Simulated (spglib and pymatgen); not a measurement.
Simulated powder pattern, Fe Kα, λ = 1.93735 Å (kinematic, ideal powder, no thermal factors, no anomalous dispersion; the 14 strongest lines at most, above 1 %, up to 2θ = 90°):

| 2θ (°) | I/Imax (%) |
|---|---|
| 21.99 | 37 |
| 29.41 | 38 |
| 38.86 | 6.5 |
| 43.47 | 67 |
| 45.10 | 100 |
| 56.13 | 84 |
| 60.81 | 75 |
| 61.02 | 10 |
| 64.23 | 25 |
| 64.63 | 9.5 |
| 73.56 | 29 |
| 82.87 | 14 |
| 83.42 | 28 |
| 87.60 | 3.8 |

### Question
To which candidate does the pattern belong?
(A) Ca3GeO, Imma (No. 74), a = 6.6607 Å, b = 9.4238 Å, c = 6.6908 Å, α = β = γ = 90.00°
(B) Sr(CuGe)2, I4/mmm (No. 139), a = b = 4.2425 Å, c = 10.2334 Å, α = β = γ = 90.00°
(C) Ce(CuGe)2, I4/mmm (No. 139), a = b = 4.1567 Å, c = 10.1255 Å, α = β = γ = 90.00°
(D) Ca(CuGe)2, I4/mmm (No. 139), a = b = 4.1178 Å, c = 10.1594 Å, α = β = γ = 90.00°

### Answer
D, Ca(CuGe)2, I4/mmm (No. 139), a = b = 4.1178 Å, c = 10.1594 Å, α = β = γ = 90.00°

Other candidates: Sr(CuGe)2, DFT-relaxed, Materials Project mp-3241; Ce(CuGe)2, DFT-relaxed, Materials Project mp-20173; Ca3GeO, DFT-relaxed, Materials Project mp-17193.

Coordinates from mp-4441 of the Materials Project (computed, not measured). Worked out with spglib and pymatgen to 0.01 Å.
